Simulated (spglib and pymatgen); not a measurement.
Simulated powder pattern, Cu Kα, λ = 1.54184 Å (kinematic, ideal powder, no thermal factors, no anomalous dispersion; the 14 strongest lines at most, above 1 %, up to 2θ = 90°):

```json
[
 {"2θ (°)": "14.95", "I/Imax (%)": "74"},
 {"2θ (°)": "15.55", "I/Imax (%)": "34"},
 {"2θ (°)": "22.87", "I/Imax (%)": "31"},
 {"2θ (°)": "23.75", "I/Imax (%)": "100"},
 {"2θ (°)": "32.34", "I/Imax (%)": "19"},
 {"2θ (°)": "33.21", "I/Imax (%)": "80"},
 {"2θ (°)": "33.83", "I/Imax (%)": "39"},
 {"2θ (°)": "36.28", "I/Imax (%)": "36"},
 {"2θ (°)": "38.75", "I/Imax (%)": "33"},
 {"2θ (°)": "43.19", "I/Imax (%)": "25"},
 {"2θ (°)": "45.47", "I/Imax (%)": "24"},
 {"2θ (°)": "46.56", "I/Imax (%)": "31"},
 {"2θ (°)": "57.64", "I/Imax (%)": "20"},
 {"2θ (°)": "66.44", "I/Imax (%)": "22"}
]
```

Task: Pick the candidate that matches the pattern.
(A) Na3Hg2, P4₂/mnm (No. 136), a = b = 8.3785 Å, c = 7.7759 Å, α = β = γ = 90.00°
(B) HgS4, Pbcm (No. 57), a = 13.1259 Å, b = 12.0426 Å, c = 14.0759 Å, α = β = γ = 90.00°
(C) HgS, P6₃mc (No. 186), a = b = 4.1964 Å, c = 6.8703 Å, α = β = 90.00°, γ = 120.00°
(D) NaTl, Cmce (No. 64), a = 13.2086 Å, b = 13.8712 Å, c = 7.6683 Å, α = β = γ = 90.00°

Result: A, Na3Hg2, P4₂/mnm (No. 136), a = b = 8.3785 Å, c = 7.7759 Å, α = β = γ = 90.00°

Other candidates: HgS4, DFT-relaxed, Materials Project mp-1106367; NaTl, DFT-relaxed, Materials Project mp-1192187; HgS, DFT-relaxed, Materials Project mp-973676.

The structure is the DFT-relaxed one (GGA, GGA+U or r2SCAN) of Materials Project entry mp-17974. Worked out with spglib and pymatgen to 0.01 Å.
